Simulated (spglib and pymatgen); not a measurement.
```cif
data_Au4In2Lu4
_chemical_formula_sum 'Lu4 In2 Au4'
_space_group_name_H-M_alt 'P4/mbm'
_space_group_IT_number 127
_space_group_name_Hall '-P 4 2ab'
_cell_length_a 7.78915
_cell_length_b 7.78915
_cell_length_c 3.62157
_cell_angle_alpha 90.000
_cell_angle_beta 90.000
_cell_angle_gamma 90.000
loop_
_atom_site_label
_atom_site_type_symbol
_atom_site_symmetry_multiplicity
_atom_site_Wyckoff_symbol
_atom_site_fract_x
_atom_site_fract_y
_atom_site_fract_z
_atom_site_occupancy
Lu1 Lu 4 g 0.33133 0.16867 0.00000 1
In1 In 2 b 0.50000 0.50000 0.50000 1
Au1 Au 4 h 0.12932 0.37068 0.50000 1
```

Problem. Describe the stacking of atomic layers parallel to (001) and the surface mesh of an ideal cut.

Solution. Surface mesh 7.789 Å × 7.789 Å, angle 90.0°, area 60.67 Å². The stacking repeats (up to a lateral shift) every 3.622 Å. Layers (atoms within 0.1 Å grouped), per mesh:

```
layer  height (Å)    atoms  gap to next (Å)
-----  ----------  -------  ---------------
1            0.00  Au4 In2             1.81
2            1.81      Lu4             1.81
```

Structure: Materials Project mp-1095152, relaxed with DFT. By spglib and pymatgen, symprec 0.01 Å.
